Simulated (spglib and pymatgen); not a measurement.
Space group P-1 (No. 2); a = 5.594 Å, b = 6.913 Å, c = 7.123 Å, α = 64.27°, β = 71.19°, γ = 75.31°

```json
[
 {"atom": "Ti", "site": "2i", "symmetry": "1", "x": "0.3120", "y": "0.4030", "z": "0.7389"},
 {"atom": "Ti", "site": "2i", "symmetry": "1", "x": "0.3182", "y": "0.4044", "z": "0.2363"},
 {"atom": "Ti", "site": "2i", "symmetry": "1", "x": "0.7857", "y": "0.1296", "z": "0.5832"},
 {"atom": "Ti", "site": "2i", "symmetry": "1", "x": "0.7841", "y": "0.1228", "z": "0.0903"},
 {"atom": "O", "site": "2i", "symmetry": "1", "x": "0.1101", "y": "0.9676", "z": "0.1546"},
 {"atom": "O", "site": "2i", "symmetry": "1", "x": "0.4122", "y": "0.1166", "z": "0.7355"},
 {"atom": "O", "site": "2i", "symmetry": "1", "x": "0.1463", "y": "0.1660", "z": "0.4136"},
 {"atom": "O", "site": "2i", "symmetry": "1", "x": "0.6721", "y": "0.2779", "z": "0.2989"},
 {"atom": "O", "site": "2i", "symmetry": "1", "x": "0.5265", "y": "0.6721", "z": "0.0192"},
 {"atom": "O", "site": "2i", "symmetry": "1", "x": "0.0359", "y": "0.6044", "z": "0.1288"},
 {"atom": "O", "site": "2i", "symmetry": "1", "x": "0.2954", "y": "0.5536", "z": "0.4332"}
]
```

Describe the stacking of atomic layers parallel to (010) and the surface mesh of an ideal cut.

Surface mesh 5.594 Å × 7.123 Å, angle 108.8°, area 37.72 Å². The stacking repeats (up to a lateral shift) every 6.172 Å. Layers (atoms within 0.1 Å grouped), per mesh:

| layer | height (Å) | atoms | gap to next (Å) |
|---|---|---|---|
| 1 | 0.00 | O | 0.27 |
| 2 | 0.27 | Ti2 O | 0.56 |
| 3 | 0.82 | O | 0.40 |
| 4 | 1.22 | O | 0.56 |
| 5 | 1.78 | O Ti2 | 0.27 |
| 6 | 2.05 | O | 0.69 |
| 7 | 2.74 | O | 0.31 |
| 8 | 3.05 | O | 0.45 |
| 9 | 3.50 | O Ti2 | 0.28 |
| 10 | 3.78 | O | 0.66 |
| 11 | 4.44 | O | 0.28 |
| 12 | 4.72 | Ti2 O | 0.45 |
| 13 | 5.17 | O | 0.31 |
| 14 | 5.48 | O | 0.69 |

Coordinates from mp-12205 of the Materials Project (computed, not measured). By spglib and pymatgen, symprec 0.01 Å.
